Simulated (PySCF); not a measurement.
PySCF input (MN15/def2-TZVPD):

```python
from pyscf import gto, scf, dft

mol = gto.M(
    atom='''
    Pb    0.01867915   -0.00786748    0.25330356
    F     0.74587560    1.44027966   -1.17159474
    F    -0.91606341   -1.36859816   -1.13628212
    ''',
    basis='def2-tzvpd',
    ecp='def2-tzvp',
    charge=-1,
    spin=1,
    verbose=4,
)

mf = dft.UKS(mol, xc='mn15').density_fit(auxbasis='def2-universal-jkfit')
mf.grids.level = 4
mf.conv_tol = 1e-9
mf.max_cycle = 100
mf.max_memory = 1500
mf.kernel()
if not mf.converged:
    mf = mf.newton()
    mf.kernel(mf.make_rdm1())
for _ in range(2):
    mo, _, stable, _ = mf.stability(return_status=True)
    if stable:
        break
    mf.kernel(mf.make_rdm1(mo, mf.mo_occ))
mf.analyze()
```

Output:

```
ECP def2-tzvp not found for  F
PySCF version 2.14.0

[INPUT] verbose = 4
[INPUT] num. atoms = 3
[INPUT] num. electrons = 41
[INPUT] charge = -1
[INPUT] spin (= nelec alpha-beta = 2S) = 1
[INPUT] symmetry False subgroup None
[INPUT] Mole.unit = angstrom
[INPUT] Symbol           X                Y                Z      unit          X                Y                Z       unit  Magmom
[INPUT]  1 Pb     0.018679150000  -0.007867480000   0.253303560000 AA    0.035298477740  -0.014867382490   0.478674354777 Bohr   0.0
[INPUT]  2 F      0.745875600000   1.440279660000  -1.171594740000 AA    1.409500606996   2.721734100182  -2.213993187581 Bohr   0.0
[INPUT]  3 F     -0.916063410000  -1.368598160000  -1.136282120000 AA   -1.731108957635  -2.586275696984  -2.147262007040 Bohr   0.0

nuclear repulsion = 110.245399853106
number of shells = 46
number of NR pGTOs = 207
number of NR cGTOs = 136
basis = def2-tzvpd
ecp = def2-tzvp

******** <class 'pyscf.df.df_jk.DFUKS'> ********
method = DFUKS
initial guess = minao
damping factor = 0
level_shift factor = 0
DIIS = <class 'pyscf.scf.diis.CDIIS'>
diis_start_cycle = 1
diis_space = 8
diis_damp = 0
SCF conv_tol = 1e-09
SCF conv_tol_grad = None
SCF max_cycles = 100
direct_scf = False
number electrons alpha = 21  beta = 20
XC library pyscf.dft.libxc version 7.1.2
    S. Lehtola, C. Steigemann, M. J. T. Oliveira, and M. A. L. Marques,  SoftwareX 7, 1–5 (2018)
XC functionals = mn15
    H. S. Yu, X. He, S. L. Li, and D. G. Truhlar,  Chem. Sci. 7, 5032–5051 (2016)
    H. S. Yu, X. He, S. L. Li, and D. G. Truhlar,  Chem. Sci. 7, 5032–5051 (2016)
radial grids:
    Treutler-Ahlrichs [JCP 102, 346 (1995); DOI:10.1063/1.469408] (M4) radial grids

becke partition: Becke, JCP 88, 2547 (1988); DOI:10.1063/1.454033
pruning grids: <function nwchem_prune>
grids dens level: 4
symmetrized grids: False
atomic radii adjust function: <function treutler_atomic_radii_adjust>
small_rho_cutoff = 0
Set gradient conv threshold to 3.16228e-05
tot grids = 91016
******** <class 'pyscf.df.df.DF'> ********
auxbasis = def2-universal-jkfit
init E= -360.119358683923
  alpha nocc = 21  HOMO = -0.592841521325621  LUMO = -0.525620163866883
  beta  nocc = 20  HOMO = -0.824766644865229  LUMO = -0.592841521325624

WARN: HOMO -0.592841521325621 >= LUMO -0.592841521325624

[...]
  beta  nocc = 20  HOMO = -0.155673839333865  LUMO = 0.133416302686797
  HOMO = 0.00607760421276  LUMO = 0.133416302687  gap/eV = 3.46506
Extra cycle  E= -392.239893924373  delta_E= 7.87e-11  |g|= 2.69e-05  |ddm|= 2.33e-05
converged SCF energy = -392.239893924373  <S^2> = 0.75237532  2S+1 = 2.0023739
uhf_internal: lowest eigs of H = [0.11094691 0.12114252 0.20347317]
<class 'pyscf.df.df_jk.DFUKS'> wavefunction is stable in the internal stability analysis
**** SCF Summaries ****
Total Energy =                        -392.239893924372609
Nuclear Repulsion Energy =             110.245399853106136
One-electron Energy =                 -845.035048247649343
Two-electron Energy =                  342.549754470170626
Two-electron Coulomb Energy =          379.170147690388660
DFT Exchange-Correlation Energy =      -36.620393220218048
HOMO-LUMO gap [eV] =                     3.465062479461520
**** MO energy ****
                             alpha | beta                alpha | beta
MO #1   energy= -23.9952113631816  | -23.9941847772555  occ= 1 | 1
MO #2   energy= -23.9951780457023  | -23.9941512200848  occ= 1 | 1
MO #3   energy= -5.20049495049099  | -5.20132117234434  occ= 1 | 1
MO #4   energy= -3.07906682883777  | -3.07882154596446  occ= 1 | 1
MO #5   energy= -3.07903623732754  | -3.07881343675237  occ= 1 | 1
MO #6   energy= -3.07584981964449  | -3.0751104003949   occ= 1 | 1
MO #7   energy= -0.911494680709787 | -0.909966671730732 occ= 1 | 1
MO #8   energy= -0.910028673064069 | -0.908478574018233 occ= 1 | 1
MO #9   energy= -0.671022939845999 | -0.670182777293063 occ= 1 | 1
MO #10  energy= -0.66998299392299  | -0.664852946622586 occ= 1 | 1
MO #11  energy= -0.669821926789418 | -0.664353504571251 occ= 1 | 1
MO #12  energy= -0.667936350939942 | -0.664327805204699 occ= 1 | 1
MO #13  energy= -0.665722741036265 | -0.660296562439616 occ= 1 | 1
MO #14  energy= -0.362348135396186 | -0.344556041686335 occ= 1 | 1
MO #15  energy= -0.220424840969517 | -0.219314496035611 occ= 1 | 1
MO #16  energy= -0.210625873320692 | -0.20749550179538  occ= 1 | 1
MO #17  energy= -0.20880638770827  | -0.20336642054016  occ= 1 | 1
MO #18  energy= -0.201144658148848 | -0.194361015567853 occ= 1 | 1
MO #19  energy= -0.193508464056942 | -0.19236998413661  occ= 1 | 1
MO #20  energy= -0.163086906594419 | -0.155673839333865 occ= 1 | 1
MO #21  energy= 0.00607760421275572 | 0.133416302686797  occ= 1 | 0
MO #22  energy= 0.150325225889267  | 0.161636869269765  occ= 0 | 0
MO #23  energy= 0.158775917188033  | 0.167573002245831  occ= 0 | 0
MO #24  energy= 0.175167478736055  | 0.205297623594841  occ= 0 | 0
MO #25  energy= 0.225903936551315  | 0.256122283461717  occ= 0 | 0
MO #26  energy= 0.231013643986798  | 0.261560857348544  occ= 0 | 0
MO #27  energy= 0.238501821321549  | 0.265575710676635  occ= 0 | 0
MO #28  energy= 0.255323002613673  | 0.265707168068315  occ= 0 | 0
MO #29  energy= 0.256012870146524  | 0.268607684774316  occ= 0 | 0
MO #30  energy= 0.277609442483005  | 0.290666394320859  occ= 0 | 0
MO #31  energy= 0.283581995188256  | 0.300306332441592  occ= 0 | 0
MO #32  energy= 0.2933602369622    | 0.324001436565961  occ= 0 | 0
MO #33  energy= 0.362303008180058  | 0.363595215619132  occ= 0 | 0
MO #34  energy= 0.365444170600518  | 0.366302169985712  occ= 0 | 0
MO #35  energy= 0.373274518628222  | 0.373413552208058  occ= 0 | 0
MO #36  energy= 0.373835646280142  | 0.38698895675405   occ= 0 | 0
MO #37  energy= 0.385364081081627  | 0.39620203895462   occ= 0 | 0
MO #38  energy= 0.387101858596349  | 0.397067101251258  occ= 0 | 0
MO #39  energy= 0.461481102382403  | 0.461494968402167  occ= 0 | 0
MO #40  energy= 0.483551154430556  | 0.497602843343369  occ= 0 | 0
MO #41  energy= 0.48559459977643   | 0.498358060385237  occ= 0 | 0
MO #42  energy= 0.491811283754767  | 0.508674167200182  occ= 0 | 0
MO #43  energy= 0.513361293162395  | 0.513980562795007  occ= 0 | 0
MO #44  energy= 0.523914688102     | 0.519068985506936  occ= 0 | 0
MO #45  energy= 0.577461164792702  | 0.577280638868981  occ= 0 | 0
MO #46  energy= 0.626247422851304  | 0.627008674681015  occ= 0 | 0
MO #47  energy= 0.661737399489954  | 0.661897080205563  occ= 0 | 0
MO #48  energy= 0.692420586017104  | 0.693960846025643  occ= 0 | 0
MO #49  energy= 0.73107750324543   | 0.730073447474936  occ= 0 | 0
MO #50  energy= 0.787283465474842  | 0.788774310284993  occ= 0 | 0
MO #51  energy= 0.787549727575295  | 0.797680970401998  occ= 0 | 0
MO #52  energy= 0.796895611945227  | 0.808944082150862  occ= 0 | 0
MO #53  energy= 0.818829962861304  | 0.81672180507082   occ= 0 | 0
MO #54  energy= 0.834145264684847  | 0.833916944129033  occ= 0 | 0
MO #55  energy= 0.865415248473663  | 0.866200553071408  occ= 0 | 0
MO #56  energy= 0.890500144607216  | 0.925895610644678  occ= 0 | 0
MO #57  energy= 0.921274093220881  | 0.926231418379737  occ= 0 | 0
MO #58  energy= 0.938397077879786  | 0.94108719719342   occ= 0 | 0
MO #59  energy= 0.939565130178203  | 0.950838085677285  occ= 0 | 0
MO #60  energy= 0.949416704860143  | 0.963523003586421  occ= 0 | 0
MO #61  energy= 0.953415883342449  | 0.966684346337832  occ= 0 | 0
MO #62  energy= 0.955928736607409  | 0.971625448966574  occ= 0 | 0
MO #63  energy= 0.956931751084624  | 0.973894984528722  occ= 0 | 0
MO #64  energy= 0.975863076977447  | 0.998508383087784  occ= 0 | 0
MO #65  energy= 1.15020591320764   | 1.16360593514362   occ= 0 | 0
MO #66  energy= 1.15905987892515   | 1.1754280959744    occ= 0 | 0
MO #67  energy= 1.19621768027939   | 1.21611399650946   occ= 0 | 0
MO #68  energy= 1.20054065619479   | 1.21786913361363   occ= 0 | 0
MO #69  energy= 1.21663089486272   | 1.22522418099141   occ= 0 | 0
MO #70  energy= 1.22883023727989   | 1.23336250543975   occ= 0 | 0
MO #71  energy= 1.24783124095001   | 1.26011517915973   occ= 0 | 0
MO #72  energy= 1.25912095730969   | 1.2855707326938    occ= 0 | 0
MO #73  energy= 1.28438590457687   | 1.31439436747279   occ= 0 | 0
MO #74  energy= 1.29686109590933   | 1.31683392739291   occ= 0 | 0
MO #75  energy= 1.3123365167526    | 1.31741408773622   occ= 0 | 0
MO #76  energy= 1.3498181997147    | 1.35643078367481   occ= 0 | 0
MO #77  energy= 1.37834332080436   | 1.3773007860875    occ= 0 | 0
MO #78  energy= 1.63745600654385   | 1.64496856238827   occ= 0 | 0
MO #79  energy= 1.73189687235898   | 1.73459192469162   occ= 0 | 0
MO #80  energy= 2.28367504214809   | 2.29879308242817   occ= 0 | 0
MO #81  energy= 2.33264041229585   | 2.35425855649314   occ= 0 | 0
MO #82  energy= 2.33594547265937   | 2.35537974851559   occ= 0 | 0
MO #83  energy= 2.33894849298336   | 2.36749668495315   occ= 0 | 0
MO #84  energy= 2.3677398170073    | 2.38215041594918   occ= 0 | 0
MO #85  energy= 2.41086617277548   | 2.41729397981525   occ= 0 | 0
MO #86  energy= 2.42733301685024   | 2.43114774054541   occ= 0 | 0
MO #87  energy= 2.50431800137826   | 2.50351089983828   occ= 0 | 0
MO #88  energy= 2.53300494824254   | 2.53245736910519   occ= 0 | 0
MO #89  energy= 2.54079843534625   | 2.53972094085583   occ= 0 | 0
MO #90  energy= 2.5436889135706    | 2.54251572322233   occ= 0 | 0
MO #91  energy= 2.5602265006001    | 2.56283201447816   occ= 0 | 0
MO #92  energy= 2.56491969154147   | 2.56620180551933   occ= 0 | 0
MO #93  energy= 2.59563338683773   | 2.60124352095658   occ= 0 | 0
MO #94  energy= 2.64982829981119   | 2.64973189972108   occ= 0 | 0
MO #95  energy= 2.66873264076997   | 2.67533182193323   occ= 0 | 0
MO #96  energy= 2.85277271940839   | 2.86058407837793   occ= 0 | 0
MO #97  energy= 3.23537805104793   | 3.24407107823503   occ= 0 | 0
MO #98  energy= 3.56990756113992   | 3.57202778648557   occ= 0 | 0
MO #99  energy= 3.58806221355615   | 3.59049835903777   occ= 0 | 0
MO #100 energy= 3.59341813825206   | 3.59271801950696   occ= 0 | 0
MO #101 energy= 3.61418329264902   | 3.61385933216331   occ= 0 | 0
MO #102 energy= 3.82417580228271   | 3.82454208655661   occ= 0 | 0
MO #103 energy= 3.84650805144736   | 3.84682964320407   occ= 0 | 0
MO #104 energy= 4.38651437981422   | 4.38570223241976   occ= 0 | 0
[...]
```
